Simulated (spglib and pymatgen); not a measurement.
## K₂MoCl₆: one structure

The cell below is in an arbitrary setting: basis, origin, orientation and order of atoms are not standard.

```cif
data_Cl6K2Mo
_chemical_formula_sum 'Cl6 K2 Mo1'
_space_group_name_H-M_alt 'P 1'
_space_group_IT_number 1
_cell_length_a 12.04274
_cell_length_b 6.95288
_cell_length_c 6.95288
_cell_angle_alpha 60.000
_cell_angle_beta 30.000
_cell_angle_gamma 73.221
loop_
_space_group_symop_operation_xyz
  'x, y, z'
loop_
_atom_site_label
_atom_site_type_symbol
_atom_site_fract_x
_atom_site_fract_y
_atom_site_fract_z
_atom_site_occupancy
Cl1 Cl 0.73273 0.72937 0.18798 1
Cl2 Cl 0.73273 0.24465 0.18798 1
Cl3 Cl 0.21745 0.72937 0.70326 1
Cl4 Cl 0.73273 0.24465 0.67270 1
Cl5 Cl 0.21745 0.24465 0.70326 1
Cl6 Cl 0.21745 0.72937 0.21854 1
K1 K 0.72509 0.73701 0.69562 1
K2 K 0.22509 0.23701 0.19562 1
Mo1 Mo 0.97509 0.48701 0.94562 1
```

Q: What is the symmetry of this crystal? Give space group, standard cell and sites.

A: Cubic, point group m-3m, Pearson symbol cF36; the primitive cell holds 9 atoms. Sites, in one of the equivalent choices of origin:

Space group Fm-3m (No. 225); a = 9.8329 Å, b = 9.8329 Å, c = 9.8329 Å, α = 90.00°, β = 90.00°, γ = 90.00°

| atom | site | symmetry | x | y | z |
|---|---|---|---|---|---|
| K | 8c | -43m | 0.2500 | 0.2500 | 0.2500 |
| Mo | 4a | m-3m | 0.0000 | 0.0000 | 0.0000 |
| Cl | 24e | 4m.m | 0.0000 | 0.0000 | 0.2424 |

The structure is the DFT-relaxed one (GGA, GGA+U or r2SCAN) of Materials Project entry mp-27826. Worked out with spglib and pymatgen to 0.01 Å.
